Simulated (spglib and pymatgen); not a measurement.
Simulated powder pattern, Cu Kα, λ = 1.54184 Å (kinematic, ideal powder, no thermal factors, no anomalous dispersion; the 14 strongest lines at most, above 1 %, up to 2θ = 90°):

```tsv
2θ (°)	I/Imax (%)
16.70	73
20.69	24
22.37	63
26.39	24
32.16	100
32.67	71
34.02	61
40.22	62
42.09	44
46.65	25
50.71	28
51.79	24
54.33	23
59.63	27
```

Pick the candidate that matches the pattern.
A) Cs6Br4O, R-3c, hexagonal axes (No. 167), a = b = 13.7670 Å, c = 17.4936 Å, α = β = 90.00°, γ = 120.00°
B) YMnO3, Pnma (No. 62), a = 5.8895 Å, b = 7.4955 Å, c = 5.3362 Å, α = β = γ = 90.00°
C) Mn2BrO3, Pnma (No. 62), a = 5.9973 Å, b = 6.7542 Å, c = 8.5865 Å, α = β = γ = 90.00°
D) MoBr3O, P2₁/c (No. 14), a = 3.9243 Å, b = 11.7434 Å, c = 12.3452 Å, α = γ = 90.00°, β = 108.04°

C, Mn2BrO3, Pnma (No. 62), a = 5.9973 Å, b = 6.7542 Å, c = 8.5865 Å, α = β = γ = 90.00°

Other candidates: MoBr3O, DFT-relaxed, Materials Project mp-1221539; Cs6Br4O, DFT-relaxed, Materials Project mp-1178399; YMnO3, DFT-relaxed, Materials Project mp-20699.

Structure: Materials Project mp-1190924, relaxed with DFT. (spglib and pymatgen; tolerance 0.01 Å.)
